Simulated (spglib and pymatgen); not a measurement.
```cif
data_OPbYb3
_chemical_formula_sum 'Yb3 Pb1 O1'
_space_group_name_H-M_alt 'Pm-3m'
_space_group_IT_number 221
_space_group_name_Hall '-P 4 2 3'
_cell_length_a 4.79564
_cell_length_b 4.79564
_cell_length_c 4.79564
_cell_angle_alpha 90.000
_cell_angle_beta 90.000
_cell_angle_gamma 90.000
loop_
_atom_site_label
_atom_site_type_symbol
_atom_site_symmetry_multiplicity
_atom_site_Wyckoff_symbol
_atom_site_fract_x
_atom_site_fract_y
_atom_site_fract_z
_atom_site_occupancy
Yb1 Yb 3 c 0.00000 0.50000 0.50000 1
Pb1 Pb 1 a 0.00000 0.00000 0.00000 1
O1 O 1 b 0.50000 0.50000 0.50000 1
```

### Question
Decompose the zone-centre vibrations into irreducible representations and say which are IR or Raman active.

### Answer
Point group m-3m, 5 atoms in the primitive cell, 15 modes. Γ = 4T1u + T2u. Acoustic: T1u. IR active: 3T1u. Raman active: none. Silent: T2u. (Labels as in phonopy's character tables, standard setting.)

### Question
State what symmetry allows for the dielectric, piezoelectric and elastic tensors.

### Answer
| Item | Value |
|---|---|
| Point group | m-3m |
| Centre of inversion | yes |
| Chiral (Sohncke) group | no |
| Spontaneous polarisation | forbidden |
| Dielectric tensor | 1 independent; non-zero ε11, ε22, ε33 |
| Piezoelectric tensor | all zero |
| Elastic tensor | 3 independent; non-zero C11, C12, C13, C22, C23, C33, C44, C55, C66 |

(Cartesian frame: a along x, b in the xy plane; Voigt indices.)

Coordinates from mp-11652 of the Materials Project (computed, not measured). (spglib and pymatgen; tolerance 0.01 Å.)
